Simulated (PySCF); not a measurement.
C₂H₂BFO₂, SMILES O=C1COB1F. The structure is a stationary point at B3LYP-D3(BJ)/def2-SVP. The structure was generated by enumeration, and PubChem lists no compound with its InChIKey, so it may never have been made.

### Question
Give the equilibrium geometry at B3LYP-D3(BJ)/def2-SVP (PySCF confirms it by a frequency run) as a Z-matrix, and its point group. (An estimate is asked for; the answer gives what the named calculation found.)

### Answer
point group Cs.
```
C
O 1 1.1964
C 1 1.5545 2 132.87
H 3 1.1016 1 115.54 2 65.70
H 3 1.1016 4 110.65 1 133.68
O 3 1.4653 4 111.35 5 124.40
B 6 1.3609 3 95.30 4 117.99
F 7 1.3096 6 126.77 3 180.00
```
Charge 0, spin multiplicity 1.
